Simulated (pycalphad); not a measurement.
Effect of Mg content in Li-Mg

Source of the numbers: pycalphad with the COST 507 light-alloy database (1999); pressure 1 atm. The database dates from 1999; later assessments differ in places, in temperatures and in the compounds included. Phase fractions are per mole of atoms.

```json
[
 {"alloy": "Li-28.8Mg (at.%)", "liquidus (K)": "___", "first solid": "BCC_A2", "solidus (K)": "___", "phases at 510 K": "BCC_A2 1.00"},
 {"alloy": "Li-38.4Mg (at.%)", "liquidus (K)": "743", "first solid": "BCC_A2", "solidus (K)": "654", "phases at 510 K": "BCC_A2 1.00"},
 {"alloy": "Li-57.6Mg (at.%)", "liquidus (K)": "843", "first solid": "BCC_A2", "solidus (K)": "814", "phases at 510 K": "BCC_A2 1.00"}
]
```

Complete the blanks.


- Li-28.8Mg (at.%), liquidus (K): 668
- Li-28.8Mg (at.%), solidus (K): 579

BCC_A2 is bcc.
